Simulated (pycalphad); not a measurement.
Computed with pycalphad from the COST 507 light-alloy database (1999), at 1 atm. The database dates from 1999; later assessments differ in places, in temperatures and in the compounds included. Diffusion is slow at the low end, where real alloys seldom reach equilibrium.

Molar enthalpy of Ti-14.04Ta (at.%) in equilibrium (SER reference):

```tsv
T (°C)	H (kJ/mol)	phases
2577	112.91	liquid
2377	103.80	liquid
2177	94.72	liquid
1977	85.67	liquid
1877	81.16	liquid
1777	60.88	bcc + liquid
1677	56.48	bcc
1577	52.85	bcc
1377	46.00	bcc
1177	39.59	bcc
977	33.52	bcc
777	27.68	bcc
577	17.19	hcp + bcc
377	10.23	hcp + bcc
```

Cooling from 1877 °C to 1677 °C, across the freezing range, releases 24.7 kJ/mol, or 371 J/g. The slope is 45 J/(mol K) in the liquid and 36 J/(mol K) just below the solidus, where it includes any heat of precipitation. Liquidus 1835 °C, solidus 1775 °C. Changes were sought between steps of 100 K, so a narrower field can be missed.
